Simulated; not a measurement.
Unnamed-code run on ZnGeO3 (P1, 10 atoms in the cell): self-consistent single point.

Level of theory: PBEsol, default PAW files made with PBE (plane waves; the unnamed code).

```
ZnGeO3
1.0
    2.52628     1.45855     4.44779
   -2.52628     1.45855     4.44779
    0.00000    -2.91709     4.44779
Zn Ge O
2 2 6
Direct
  0.30029   0.29723   0.27377
  0.79656   0.79954   0.77265
  0.01267   0.01037   0.99699
  0.51751   0.51349   0.50608
  0.74681   0.13115   0.37911
  0.34589   0.75557   0.14142
  0.14795   0.35279   0.75198
  0.84686   0.64333   0.26518
  0.25627   0.84657   0.65061
  0.62979   0.25054   0.86279
```

Reference input (self-consistent single point, DFT, PBEsol, plane waves, default PAW files made with PBE): basis.ecutwfc = 30.9 Ry; kpoints.mp_grid.grid = 5 5 5; hamiltonian.xc = pbesol; hamiltonian.pseudopotentials = {kind: paw} (the program's default PAW files); scf.occupations.method = fermi_dirac; scf.occupations.width = 0.0073 Ry. This run's input differs from it in these lines:

Input for the unnamed code:
```diff
@@ -17,3 +17,3 @@
 basis:
-  ecutwfc: 30.9 Ry
+  ecutwfc: 61.7 Ry
 kpoints:
```

The program printed (abridged):

```
SCF iter   1: F=—  HF=-18433.660795 eV  |F-HF|=—  |Δ(HF+E_count)|=         —  Δρ=1.71e-2  dr2=2.25e-1  ethr=1.77e-3  ⟨swp⟩=6.6  Hψ=14874  notcnv=0  defer=88
all-band conjugate gradients solve this SCF's bands
preconditioner: auto → Resta (q_TF=auto, 2.678 Å⁻¹)
SCF iter   2: F=—  HF=-18433.602313 eV  |F-HF|=—  |Δ(HF+E_count)|=   5.85e-2  Δρ=5.93e-3  dr2=3.33e-2  ethr=2.55e-4  ⟨swp⟩=3.0  Hψ=6387  notcnv=0  defer=328
   [... lines left out ...]
SCF iter   5: F=—  HF=-18433.593521 eV  |F-HF|=—  |Δ(HF+E_count)|=   8.73e-5  Δρ=1.79e-4  dr2=3.87e-5  ethr=4.88e-7  ⟨swp⟩=2.1  Hψ=4375  notcnv=0  defer=328
SCF iter   6: F=—  HF=-18433.593461 eV  |F-HF|=—  |Δ(HF+E_count)|=   5.94e-5  Δρ=5.49e-5  dr2=2.47e-6  ethr=4.39e-8  ⟨swp⟩=2.2  Hψ=5112  notcnv=0  defer=328
SCF iter   7: F=—  HF=-18433.593460 eV  |F-HF|=—  |Δ(HF+E_count)|=   8.77e-7  Δρ=2.05e-5  dr2=2.69e-7  ethr=2.81e-9  ⟨swp⟩=2.0  Hψ=5824  notcnv=0  defer=328
SCF iter   8: F=-18433.593460 eV  HF=-18433.593460 eV  |F-HF|=2.95e-9  |Δ(HF+E_count)|=   4.46e-8  Δρ=7.08e-6  dr2=3.14e-8  ethr=1.14e-10  ⟨swp⟩=11.4  Hψ=19384  notcnv=0
SCF 1 converged in 8 iterations: F = -18433.593460 eV  dr2 = 3.14e-8
Free energy (F): -18433.593460 eV
Internal energy: -18433.593382 eV  (E = F + TS)
E sigma→0 (E₀):  -18433.593421 eV
Entropy (-TS):   -0.000078 eV (-0.008 meV/atom)
Fermi energy:    10.158442 eV
--- Forces (eV/Å), atoms counted from 1 ---
  atom   1  Zn    -0.27852383    -0.64320345     0.14309208
  atom   2  Zn     0.49332584    -0.94105287    -0.30833501
  atom   3  Ge    -0.56582787    -0.65414454     0.36089335
  atom   4  Ge    -0.18675635    -0.71706329    -1.95647672
  atom   5  O     -0.89530018     0.72025284    -0.54595329
  atom   6  O      2.18952369    -0.03465232     0.66498590
  atom   7  O     -1.35983068     0.83622656    -0.03248265
  atom   8  O      1.24904158     2.23158854     0.65436247
  atom   9  O     -2.14550033     0.35014807     0.18519698
  atom  10  O      1.49985481    -1.14810818     0.83470498
--- Stress (GPa, compression-positive) ---
       -1.984507      -0.707628       1.030740
       -0.707629      -0.146396       0.429219
        1.030740       0.429220      -4.181401
  P = ⅓ Tr σ = -2.1041 GPa (-21.041 kbar)
  The stress holds the Pulay correction. Without it, at fixed plane waves, as pw.x and ABINIT print it: P = -2.1376 GPa
```

The run converged in 8 iterations. Against the reference run the free energy falls by 5.5 meV/atom, the pressure hardly changes (-2.04 to -2.10 GPa), the largest force hardly changes (2.647 to 2.640 eV/Å) and the gap on the mesh hardly changes (1.406 to 1.409 eV).

The starting cell was generated: these elements placed on a structure prototype, without a prior relaxation; it need not be a known phase or ordering of this composition. Its atoms were displaced at random. Forces in this geometry exceed 1 eV/Å. The unnamed code's pressure includes its estimate of the finite-basis (Pulay) stress.

Cost on one core of a shared machine: roughly 70 s.
